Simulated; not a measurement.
## Lattice dynamics of (AlSb)2(CdSe)2 [001] superlattice, started as zinc blende

Wanted: vibrations and spectra of (AlSb)2(CdSe)2 [001] superlattice, started as zinc blende; the cell is already relaxed.

Calculated with an electronic-structure code; DFT LDA, scalar-relativistic, plane waves, PAW.

The structure was built from a prototype and need not be the compound's stable phase.

**1. Set-up**

The structure is orthorhombic, space group Pmm2 (No. 25). Conventional cell: a = 4.296 Å, b = 4.303 Å, c = 12.027 Å, α = 90.00°, β = 90.00°, γ = 90.00°. Al has 2 Se at 2.52 Å and 2 Sb at 2.61 Å nearest. Nearest to Al lie 4 Sb at 2.61 to 2.66 Å. Cd has 2 Se at 2.66 Å and 2 Sb at 2.71 Å nearest. Nearest to Cd lie 4 Se at 2.57 to 2.66 Å. Nearest to Sb lie 4 Al at 2.61 to 2.66 Å. Nearest to Sb lie 2 Al at 2.61 Å and 2 Cd at 2.71 Å. Farther neighbours and most contacts between anions are not listed.

**2. Zone-centre response**

The cell comes from relaxations at this level that are not shown. The zone centre is the only wavevector solved here; it holds the modes that light can see, as far as symmetry allows. No field response is asked, since the mesh shows no gap.

input.yaml reads:

```yaml
crystal:
  lattice:
    - [3.0380233955, 3.0380233955, 0.0]
    - [-3.0428214959, 3.0428214959, 0.0]
    - [0.0, 0.0, 12.0274395188]
  atoms:
    - { symbol: Al, position: [0.0, 0.0, -0.007651815] }
    - { symbol: Al, position: [0.5, 0.5, 0.2458028079] }
    - { symbol: Cd, position: [0.0, 0.0, 0.5055371556] }
    - { symbol: Cd, position: [0.5, 0.5, 0.7529079661] }
    - { symbol: Sb, position: [0.5, 0.0, 0.1151742194] }
    - { symbol: Sb, position: [0.0, 0.5, 0.3686470265] }
    - { symbol: Se, position: [0.5, 0.0, 0.6358647194] }
    - { symbol: Se, position: [0.0, 0.5, 0.8837179201] }
kpoints:
  mp_grid: { grid: [8, 8, 4] }
hamiltonian:
  xc: lda
scf:
  occupations: { method: methfessel_paxton, width: 0.2 }
output:
  eigenvalues: true
phonons:
  method: dfpt
```

The run is started by

```sh
$ dft run input.yaml --threads 8 --pin off --max-ram 14336MiB --backend cpu --events-out ev --progress --plain --runs-dir out
```

Numbers of over 12 decimals in the logs are rounded to 6 here.

What it wrote:

```text
zone centre: on kpoints.mp_grid the ground state, and the responses unless they are solved on pairs of k-points, stand on 102 of the mesh's 256 k-points, reduced under 2 symmetry operations, with k and −k counted as one. Each operation leaves every solved displacement unchanged or reverses it
Engine: dft, x86_64-unknown-linux-gnu
Pseudopotentials: kind: paw
Pseudopotential: Al, paw, valence charge 3, recommended cutoff 420 eV (normal), Al.paw
Pseudopotential: Cd, paw, valence charge 20, recommended cutoff 420 eV (normal), Cd.paw
Pseudopotential: Sb, paw, valence charge 15, recommended cutoff 420 eV (normal), Sb.paw
Pseudopotential: Se, paw, valence charge 16, recommended cutoff 420 eV (normal), Se.paw
Functional definition: SPW92
  exchange = slater_x
  correlation = pw_c
Crystal: 8 atoms, lattice volume = 222.367 Å³
Basis set: ecut = 420 eV, 4353 PW (Γ), exchange–correlation on 60×60×162 points (8 copies of the dense FFT grid, shifted against one another)
Bands: 65, of which v1, the nominal top of the filled ones, is band 54 counted from 1 (53 counted from 0)
Symmetry: 4 space group operations
k-points: 102 of 256 (irreducible under 2 space group operations, time reversal used)
Non-local potential: Al, projectors of the file, l = 0: 2, l = 1: 2, l = 2: 1
Non-local potential: Cd, projectors of the file, l = 0: 3, l = 1: 2, l = 2: 2, l = 3: 1
Non-local potential: Sb, projectors of the file, l = 0: 2, l = 1: 2, l = 2: 2, l = 3: 2
Non-local potential: Se, projectors of the file, l = 0: 2, l = 1: 2, l = 2: 3, l = 3: 1
PAW form: soft (Blöchl's): semilocal exchange-correlation on the pseudo side does not see the compensation charge
PAW frozen core: Al, regenerated for the run's functional, and the local potential with it (the file was generated under x = pbe(κ = 0.804, μ = 0.219515), c = pbe(β = 0.066725))
PAW frozen core: Cd, regenerated for the run's functional, and the local potential with it (the file was generated under x = pbe(κ = 0.804, μ = 0.219515), c = pbe(β = 0.066725))
PAW frozen core: Sb, regenerated for the run's functional, and the local potential with it (the file was generated under x = pbe(κ = 0.804, μ = 0.219515), c = pbe(β = 0.066725))
PAW frozen core: Se, regenerated for the run's functional, and the local potential with it (the file was generated under x = pbe(κ = 0.804, μ = 0.219515), c = pbe(β = 0.066725))
PAW one-centre angular grid: Al, 110 points (default); XC on 64 Gauss nodes
PAW one-centre angular grid: Cd, 590 points (default); XC on 64 Gauss nodes
PAW one-centre angular grid: Sb, 590 points (default); XC on 64 Gauss nodes
PAW one-centre angular grid: Se, 590 points (default); XC on 64 Gauss nodes
Initial density: superposition of atomic densities (neutral atoms: chi_scale 0, normalization atom), corrected by the library's trained network
Initial wavefunctions: pseudopotential atomic-orbital guess
Functional: x = slater, c = lda
SCF iter   1: F=—  HF=-40702.194358 eV  |F-HF|=—  |Δ(HF+E_count)|=         —  Δρ=6.52e-3  dr2=7.52e-2  ethr=1.77e-3  ⟨swp⟩=6.5  Hψ=24439  notcnv=0
preconditioner: auto → LDOS  [metal: Δε(μ)=0.032 eV  Ē_g=9.946 eV  σ=0.200 eV  W_gap=0.13  n_scr=56 (ndim 8)  ℏωp=18.0 eV  f_vac=0.088  D(μ)=1.33/eV (n_scr^D=2)  β→1.0]
SCF iter   2: F=—  HF=-40702.196685 eV  |F-HF|=—  |Δ(HF+E_count)|=   2.33e-3  S|Δr|=    0.00e0  Δρ=5.52e-3  dr2=5.52e-2  ethr=6.96e-5  ⟨swp⟩=2.0  Hψ=13172  notcnv=0  defer=2
SCF iter   3: F=—  HF=-40702.176730 eV  |F-HF|=—  |Δ(HF+E_count)|=   2.00e-2  S|Δr|=    0.00e0  Δρ=1.34e-3  dr2=3.74e-3  ethr=5.11e-5  ⟨swp⟩=2.0  Hψ=11702  notcnv=0  defer=2
SCF iter   4: F=—  HF=-40702.175580 eV  |F-HF|=—  |Δ(HF+E_count)|=   1.15e-3  S|Δr|=    0.00e0  Δρ=2.60e-4  dr2=2.19e-4  ethr=3.46e-6  ⟨swp⟩=2.0  Hψ=12188  notcnv=0  defer=1
SCF iter   5: F=—  HF=-40702.175507 eV  |F-HF|=—  |Δ(HF+E_count)|=   7.28e-5  S|Δr|=    0.00e0  Δρ=4.65e-5  dr2=5.21e-6  ethr=2.03e-7  ⟨swp⟩=2.1  Hψ=11379  notcnv=0  defer=1
SCF iter   6: F=—  HF=-40702.175559 eV  |F-HF|=—  |Δ(HF+E_count)|=   5.17e-5  S|Δr|=    0.00e0  Δρ=1.55e-5  dr2=4.02e-7  ethr=4.83e-9  ⟨swp⟩=2.0  Hψ=8755  notcnv=0
SCF iter   7: F=—  HF=-40702.175559 eV  |F-HF|=—  |Δ(HF+E_count)|=   1.73e-7  S|Δr|=    0.00e0  Δρ=5.22e-6  dr2=7.11e-8  ethr=3.72e-10  ⟨swp⟩=2.0  Hψ=10917  notcnv=0
SCF iter   8: F=—  HF=-40702.175559 eV  |F-HF|=—  |Δ(HF+E_count)|=   1.04e-8  S|Δr|=    0.00e0  Δρ=1.45e-6  dr2=3.42e-9  ethr=6.58e-11  ⟨swp⟩=2.0  Hψ=10874  notcnv=0
SCF iter   9: F=—  HF=-40702.175559 eV  |F-HF|=—  |Δ(HF+E_count)|=  6.62e-10  S|Δr|=    0.00e0  Δρ=4.49e-7  dr2=6.00e-10  ethr=3.16e-12  ⟨swp⟩=2.0  Hψ=11517  notcnv=0
SCF iter  10: F=—  HF=-40702.175559 eV  |F-HF|=—  |Δ(HF+E_count)|=  4.37e-11  S|Δr|=    0.00e0  Δρ=1.43e-7  dr2=8.67e-11  ethr=1.00e-12  ⟨swp⟩=2.0  Hψ=6892  notcnv=0
SCF iter  11: F=—  HF=-40702.175559 eV  |F-HF|=—  |Δ(HF+E_count)|=  1.46e-11  S|Δr|=    0.00e0  Δρ=5.00e-8  dr2=1.29e-11  ethr=1.00e-12  ⟨swp⟩=1.0  Hψ=6206  notcnv=0
SCF iter  12: F=-40702.175559 eV  HF=-40702.175559 eV  |F-HF|=2.18e-11  |Δ(HF+E_count)|=  7.28e-12  S|Δr|=    0.00e0  Δρ=1.58e-8  dr2=8.02e-13  ethr=1.00e-12  ⟨swp⟩=11.2  Hψ=33052  notcnv=0
SCF 1 converged in 12 iterations: F = -40702.175559 eV  dr2 = 8.02e-13
  greatest PAW one-centre occupation: 1.000 electrons in one spin orbital (limit 2), on the Cd atom at site 2 (counted from 0), in its partial waves of l = 0
DFPT response loops at Γ: preconditioner auto → Kerker (q_TF=auto, 2.419 Å⁻¹) (partly filled bands, converged f_vac=0.077); β = 1.00, the filter's whole step (`scf.mixing.beta` (0.50) is not read by the response loops under this deck's `scf.mixing.preconditioner`; to damp them name `kerker` or `kerker_dos`, under which they read `scf.mixing.beta`, and type it under 1.00, their step now; both keys bind the ground state too); Broyden in place of MSR1
SCF converged after 12 iterations
Stability not checked: this state was not tested for a lower state beside it, because cold or Methfessel-Paxton smearing, or corrected tetrahedra, fill the levels in a way that the test cannot read (fill_not_monotonic; see scf.lower_state_search)
Free energy (F): -40702.175559 eV
Harris-Foulkes:  -40702.175559 eV  (|F-HF|=2.18e-11)
Internal energy: -40702.168163 eV  (E = F + TS)
E sigma→0 (E₀):  -40702.173710 eV
Entropy (-TS):   -0.007396 eV (-0.925 meV/atom)
Fermi energy:    7.867340 eV
Step filling:    the computed levels leave a gap of 0.0133 eV = 0.1 smearing widths at the electron count; against every level under it full and every level over it empty, smearing changes F+E_penalty+E_count by -4.870 meV and its σ→0 estimate by -3.021 meV
--- Per-component energies (eV) ---
  E_band       = -2232.159064
  E_kinetic    = 1713.772105
  E_local      = -20185.183128  (includes V_loc(G=0)·N_el)
  E_nonlocal   = -339.852188
  E_hartree    = 9565.914599
  E_xc         = -912.519949
  E_vxc        = -893.063715  (∫ρ·V_xc dr)
  E_paw        = -21291.353076  (= ΣΔE_a)
  E_vpaw       = -1659.660147  (= ΣTr[D̂ρ^β])
  E_aug_tail   = -0.001206  (compensation charges beyond the density's cutoff)
  E_ewald      = -9260.142263
  E_core_change = 7.196942  (= ΣΔE_core)
  E_smearing   = -0.007396  (= −TS)
  E_closure    = 0.000000  (closes the sum)
  Σ components = -40702.175559   (vs F -40702.175559, Δ=0.00e0)
--- Band table (eV; the first three rows and the last of 102) ---
  k-point 0: bands = [... 50 lower, 5.8729, 6.7294, 7.0091, 7.4939, 7.7886, 8.4006, 8.7545, 9.6156, ... 7 higher]
  k-point 1: bands = [... 50 lower, 5.9564, 6.1941, 6.9255, 7.7450, 7.8820, 8.5295, 8.7481, 9.5348, ... 7 higher]
  k-point 2: bands = [... 50 lower, 5.9854, 6.1242, 6.8209, 7.7010, 8.0586, 8.7396, 8.8369, 9.3908, ... 7 higher]
  k-point 101: bands = [... 50 lower, 4.6620, 4.8479, 5.0856, 5.4295, 9.3564, 9.3661, 9.6942, 9.8658, ... 7 higher]
--- Phonons (Γ-DFPT): 16 representative perturbations + reference, on 102 of 256 k-points (Σ response iterations 54) ---
  k mesh reduced under 2 symmetry operations, with k and −k counted as one. Each operation leaves every solved displacement unchanged or reverses it
  ASR residual: 4.483e-5 → 0.000e0 eV/Å²; symmetrization residual: 2.091e-5 eV/Å²
  ASR residual per site (eV/Å²): 1.78e-5 5.56e-6 3.03e-5 2.22e-5 2.31e-5 4.48e-5 7.20e-6 1.36e-5
  Γ frequencies (cm⁻¹): 0.00 0.00 0.00 35.53 36.14 43.55 45.64 57.04 68.14 90.18 97.22 153.29 158.59 163.07 163.86 172.21 177.06 201.63 233.14 280.43 304.45 317.54 328.83 335.23
  non-analytic LO–TO correction: not included (Born effective charges unavailable; polar crystals: no LO–TO splitting at Γ)
```

Wall time 4.3 min (8 threads of Intel Xeon Platinum 8488C (Sapphire Rapids), shared host); peak memory 4.6 GiB; 32 min of CPU time.

The column dr2 measures how far the density is from self-consistency, as an energy; F and HF (Harris–Foulkes) agree once it is small.

Numbers from this step:

```
volume per atom                                         : 27.80 Å³
gap on the k-mesh                                       : 0 eV
sum-rule residual before enforcement                    : 4.48e-5 eV/Å²
point group                                             : mm2
highest optical mode at the zone centre (no LO-TO term) : 335.2 cm⁻¹
lowest optical zone-centre mode                         : 35.53 cm⁻¹
```

Patterns of degenerate modes are one choice out of their space. Modes at Γ, with each element's share of the kinetic energy:

| mode | frequency (cm⁻¹) | symmetry | Al % | Cd % | Sb % | Se % |
| --- | --- | --- | --- | --- | --- | --- |
| 1 | 0.0 | acoustic | 8 | 33 | 36 | 23 |
| 2 | 0.0 | acoustic | 8 | 33 | 36 | 23 |
| 3 | 0.0 | acoustic | 8 | 33 | 36 | 23 |
| 4 | 35.5 | B1 | 2 | 67 | 6 | 26 |
| 5 | 36.1 | B2 | 3 | 48 | 38 | 10 |
| 6 | 43.5 | B2 | 10 | 34 | 34 | 22 |
| 7 | 45.6 | B1 | 9 | 35 | 45 | 11 |
| 8 | 57.0 | B1 | 17 | 5 | 77 | 1 |
| 9 | 68.1 | B2 | 26 | 2 | 20 | 52 |
| 10 | 90.2 | A1 | 6 | 38 | 42 | 14 |
| 11 | 97.2 | A1 | 5 | 39 | 33 | 22 |
| 12 | 153.3 | B1 | 0 | 34 | 1 | 66 |
| 13 | 158.6 | A1 | 0 | 18 | 63 | 18 |
| 14 | 163.1 | A1 | 2 | 41 | 8 | 49 |
| 15 | 163.9 | B1 | 0 | 26 | 1 | 73 |
| 16 | 172.2 | B2 | 0 | 47 | 52 | 0 |
| 17 | 177.1 | A1 | 0 | 31 | 0 | 68 |
| 18 | 201.6 | B2 | 1 | 36 | 0 | 63 |
| 19 | 233.1 | B2 | 71 | 0 | 0 | 29 |
| 20 | 280.4 | B2 | 80 | 0 | 19 | 0 |
| 21 | 304.4 | A1 | 84 | 0 | 13 | 3 |
| 22 | 317.5 | B1 | 82 | 0 | 18 | 0 |
| 23 | 328.8 | B1 | 82 | 0 | 17 | 0 |
| 24 | 335.2 | A1 | 94 | 0 | 4 | 2 |

Displacements in mode 4 (35.5 cm⁻¹), the largest set to 1:
```
Al1 -0.24 -0.24  0.00
Al2 -0.27 -0.27  0.00
Cd3  1.00  1.00  0.00
Cd4 -0.59 -0.59  0.00
Sb5 -0.23 -0.23  0.00
Sb6 -0.23 -0.23  0.00
Se7  0.74  0.74  0.00
Se8 -0.43 -0.43  0.00
```

Displacements in mode 13 (158.6 cm⁻¹), the largest set to 1:
```
Al1  0.00  0.00 -0.07
Al2  0.00  0.00  0.21
Cd3  0.00  0.00 -0.67
Cd4  0.00  0.00  0.14
Sb5  0.00  0.00 -0.72
Sb6  0.00  0.00  1.00
Se7  0.00  0.00 -0.42
Se8  0.00  0.00  0.69
```

Before it was imposed, the acoustic sum rule was missed by 4.5e-5 eV/Å². Small misses are needed for a sound result but don't prove that mesh and cutoff are converged. The lowest optical mode is real, 35.5 cm⁻¹.

**3. Another isotope, element Cd, natural mass 112.414 amu**

An isotope changes the mass and not the force constants, so no new electronic calculation is needed; the shifts show which modes move this element.

The same force constants with the mass of Cd changed from 112.414 to 115.905 u (phonopy, no LO-TO term). Both lists are sorted by frequency; levels can cross, so a row need not hold one and the same mode. Modes under 3 cm⁻¹ are left out. Isotope shifts, by row:

| q | rank | natural mass (cm⁻¹) | changed mass (cm⁻¹) |
| --- | --- | --- | --- |
| 0 0 0 | 4 | 35.53 | 35.16 |
| 0 0 0 | 5 | 36.14 | 35.87 |
| 0 0 0 | 6 | 43.55 | 43.33 |
| 0 0 0 | 7 | 45.64 | 45.4 |
| 0 0 0 | 8 | 57.04 | 57 |
| 0 0 0 | 9 | 68.14 | 68.12 |
| 0 0 0 | 10 | 90.18 | 89.66 |
| 0 0 0 | 11 | 97.22 | 96.63 |
| 0 0 0 | 12 | 153.3 | 152.5 |
| 0 0 0 | 13 | 158.6 | 158.1 |
| 0 0 0 | 14 | 163.1 | 162.2 |
| 0 0 0 | 15 | 163.9 | 163.2 |
| 0 0 0 | 16 | 172.2 | 171 |
| 0 0 0 | 17 | 177.1 | 176.2 |
| 0 0 0 | 18 | 201.6 | 200.6 |
| 0 0 0 | 19 | 233.1 | 233.1 |
| 0 0 0 | 20 | 280.4 | 280.4 |
| 0 0 0 | 21 | 304.4 | 304.4 |
| 0 0 0 | 22 | 317.5 | 317.5 |
| 0 0 0 | 23 | 328.8 | 328.8 |
| 0 0 0 | 24 | 335.2 | 335.2 |

A mode of this element alone would shift by -1.52 %. The highest zone-centre frequency without the field goes from 335.2 to 335.2 cm⁻¹ (+0.0 %). The product of the frequency ratios over all optical modes at Γ is 0.927; the product rule, (m/m′)^(3k/2) (M′/M)^(3/2) with k = 2 such atoms and M the mass of the cell, gives 0.926.

**4. Isotope substitution, element Sb, natural mass 121.76 amu**

The same for Sb, from 121.76 to 122.90 u.

A mode of this element alone would shift by -0.47 %. The highest zone-centre frequency without the field goes from 335.2 to 335.2 cm⁻¹ (-0.0 %). The product of the frequency ratios over all optical modes at Γ is 0.978; the product rule, (m/m′)^(3k/2) (M′/M)^(3/2) with k = 2 such atoms and M the mass of the cell, gives 0.977.

**5. Isotope substitution, element Se, natural mass 78.971 amu**

The same for Se, from 78.97 to 81.92 u.

A mode of this element alone would shift by -1.81 %. The highest zone-centre frequency without the field goes from 335.2 to 335.1 cm⁻¹ (-0.0 %). The product of the frequency ratios over all optical modes at Γ is 0.908; the product rule, (m/m′)^(3k/2) (M′/M)^(3/2) with k = 2 such atoms and M the mass of the cell, gives 0.908.

**6. Summary of results**

```json
{
  "space group (within 0.01 Å)": "Pmm2",
  "volume per atom": "27.8 Å³",
  "electronic character": "no gap on this mesh",
  "highest optical mode at the zone centre (no LO-TO term)": "335 cm⁻¹",
  "lowest optical zone-centre mode": "35.5 cm⁻¹",
  "imaginary modes at Γ (the only wavevector solved)": "none"
}
```

**Reading.** The structure is stable against zone-centre distortions, since no mode there is imaginary; other wavevectors were not solved, so zone-boundary instabilities are untested. The optical modes at Γ span 36 to 335 cm⁻¹. No dispersion was computed. The highest mode in this list at Γ, 335.2 cm⁻¹, is mostly motion of Al (94 % of the kinetic energy). With no gap, or one that is small against the smearing, the frequencies hang on the k mesh and the smearing, most of all near Kohn anomalies. A semilocal functional can close a gap that the real compound would have, so the metallic treatment may be an artefact of the level. Spin-orbit coupling is left out, which can matter for the heavy elements here. The starting cell was built on a prototype and not taken from a measurement, so the phase need not exist. These are harmonic frequencies at zero temperature: anharmonic shifts, linewidths and thermal expansion are left out.

[Logs are printed without paths, hosts, clocks, repeated set-up lines and the standing remarks that a program may print on its own settings, such as how far it seeks lower states.]

[Hosts, paths, dates, database ids (printed as entryN), source tags and the programs' standing remarks are cut or masked in the printed files.]
